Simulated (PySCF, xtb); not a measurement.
C3H6BCl, SMILES C(BCl)C=C. Other conformers were not sampled.

Harmonic wavenumbers (cm⁻¹) from GFN2-xTB in xtb at its own minimum, in rising order: 37, 92, 205, 309, 417, 560, 609, 787, 825, 890, 917, 986, 1020, 1044, 1086, 1160, 1251, 1299, 1412, 1438, 1718, 2606, 2903, 2983, 3059, 3098, 3127.

What does PBE-D3(BJ)/def2-SVP (PySCF) give at its own minimum? (An estimate is asked for; the answer gives what the named calculation found.)

28, 112, 205, 314, 410, 565, 609, 818, 855, 887, 905, 965, 991, 1039, 1069, 1147, 1241, 1271, 1336, 1382, 1669, 2572, 2895, 3031, 3067, 3076, 3169. Paired by order, the mean absolute difference is 22 cm⁻¹ and the zero-point energies are 51.2 and 50.9 kcal/mol.
